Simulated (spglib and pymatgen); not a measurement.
Space group Cmcm (No. 63); a = 3.247 Å, b = 13.239 Å, c = 17.063 Å, α = β = γ = 90.00°

```json
[
 {"atom": "V", "site": "8f", "symmetry": "m..", "x": "0.0000", "y": "0.7352", "z": "0.1597"},
 {"atom": "V", "site": "8f", "symmetry": "m..", "x": "0.0000", "y": "0.5323", "z": "0.1185"},
 {"atom": "V", "site": "8f", "symmetry": "m..", "x": "0.0000", "y": "0.3308", "z": "0.0265"},
 {"atom": "V", "site": "4a", "symmetry": "2/m..", "x": "0.0000", "y": "0.0000", "z": "0.0000"},
 {"atom": "V", "site": "4c", "symmetry": "m2m", "x": "0.0000", "y": "0.0616", "z": "0.7500"},
 {"atom": "P", "site": "8f", "symmetry": "m..", "x": "0.0000", "y": "0.0989", "z": "0.6167"},
 {"atom": "P", "site": "8f", "symmetry": "m..", "x": "0.0000", "y": "0.1567", "z": "0.0767"},
 {"atom": "P", "site": "4c", "symmetry": "m2m", "x": "0.0000", "y": "0.3015", "z": "0.2500"},
 {"atom": "P", "site": "4c", "symmetry": "m2m", "x": "0.0000", "y": "0.5789", "z": "0.2500"}
]
```

Which lines does a powder of this crystal give with Cu Kα radiation (λ = 1.54184 Å)?

Simulated powder pattern, Cu Kα, λ = 1.54184 Å (kinematic, ideal powder, no thermal factors, no anomalous dispersion; the 30 strongest lines at most, above 1 %, up to 2θ = 90°):

```
2θ (°)  d (Å)  I/Imax (%)       hkl
------  -----  ----------  --------
10.37   8.531          16     (002)
28.79   3.101          28     (111)
34.32   2.613          13     (026)
34.70   2.585          16     (131)
35.39   2.536         8.3     (114)
38.88   2.316          72     (115)
40.45   2.230         100     (134)
41.88   2.157          15     (046)
42.31   2.136          41     (062)
42.38   2.133          22     (008)
43.60   2.076          16     (135)
44.02   2.057          10     (063)
44.13   2.052          16     (150)
44.47   2.037          59     (151)
44.64   2.030          21     (028)
46.33   1.960         7.0     (064)
47.08   1.930          10     (153)
47.21   1.925          24     (136)
49.17   1.853          15     (065)
49.28   1.849         9.9     (154)
50.05   1.823         8.8     (029)
51.23   1.783          41     (137)
56.69   1.624          39     (200)
67.23   1.393         6.7     (159)
68.54   1.369         8.6     (087)
71.24   1.324         8.2     (192)
73.22   1.293          14     (262)
73.27   1.292         7.4     (208)
74.89   1.268         7.7     (228)
88.29   1.107         9.5  (1 11 3)
```

Structure: Materials Project mp-1192783, relaxed with DFT. (spglib and pymatgen; tolerance 0.01 Å.)
